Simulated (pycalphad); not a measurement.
Source of the numbers: pycalphad with the COST 507 light-alloy database (1999); pressure 1 atm. The database dates from 1999; later assessments differ in places, in temperatures and in the compounds included. Amounts are mole fractions of atoms.

Question: Give the equilibrium state of Zn-81.45Sn (at.%) at 207 °C.

Answer: 
```
T = 480.00 K, P = 101325 Pa, N = 1 mol of atoms
G = -25165 J/mol, H = 13293 J/mol, S = 80.12 J/(mol K)  (SER reference)
chemical potentials (J/mol): Zn -21194, Sn -26070
phase             fraction      x(Zn)      x(Sn)
LIQUID              0.9566     0.1486     0.8514
HCP_ZN              0.0434     0.9995   0.000538
```

Question: Give the equilibrium state of Zn-81.45Sn (at.%) at 147 °C.

Answer: 
```
T = 420.00 K, P = 101325 Pa, N = 1 mol of atoms
G = -21366 J/mol, H = 3405 J/mol, S = 58.98 J/(mol K)  (SER reference)
chemical potentials (J/mol): Zn -18053, Sn -22120
phase             fraction      x(Zn)      x(Sn)
BCT_A5              0.8180     0.0043     0.9957
HCP_ZN              0.1820     0.9999   0.000147
```

HCP_ZN is hcp (Zn); BCT_A5 is bct (Sn).
